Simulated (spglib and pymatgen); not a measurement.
Cs2AgMoF6 in Fm-3m

```cif
data_Ag4Cs8F24Mo4
_chemical_formula_sum 'Cs8 Ag4 Mo4 F24'
_space_group_name_H-M_alt 'Fm-3m'
_space_group_IT_number 225
_space_group_name_Hall '-F 4 2 3'
_cell_length_a 9.17850
_cell_length_b 9.17850
_cell_length_c 9.17850
_cell_angle_alpha 90.000
_cell_angle_beta 90.000
_cell_angle_gamma 90.000
loop_
_atom_site_label
_atom_site_type_symbol
_atom_site_symmetry_multiplicity
_atom_site_Wyckoff_symbol
_atom_site_fract_x
_atom_site_fract_y
_atom_site_fract_z
_atom_site_occupancy
Cs1 Cs 8 c 0.25000 0.25000 0.25000 1
Ag1 Ag 4 b 0.50000 0.50000 0.50000 1
Mo1 Mo 4 a 0.00000 0.00000 0.00000 1
F1 F 24 e 0.00000 0.00000 0.22761 1
```

Q: Describe the stacking of atomic layers parallel to (110) and the surface mesh of an ideal cut.

A: Surface mesh 6.490 Å × 9.178 Å, angle 90.0°, area 59.57 Å². The stacking repeats (up to a lateral shift) every 3.245 Å. Layers (atoms within 0.1 Å grouped), per mesh:

```csv
layer,height (Å),atoms,gap to next (Å)
1,0.00,F2,0.29
2,0.29,F2,1.48
3,1.77,Cs2 Ag F2 Mo,1.48
```

Coordinates from mp-1113226 of the Materials Project (computed, not measured). Analysis: spglib and pymatgen, 0.01 Å.
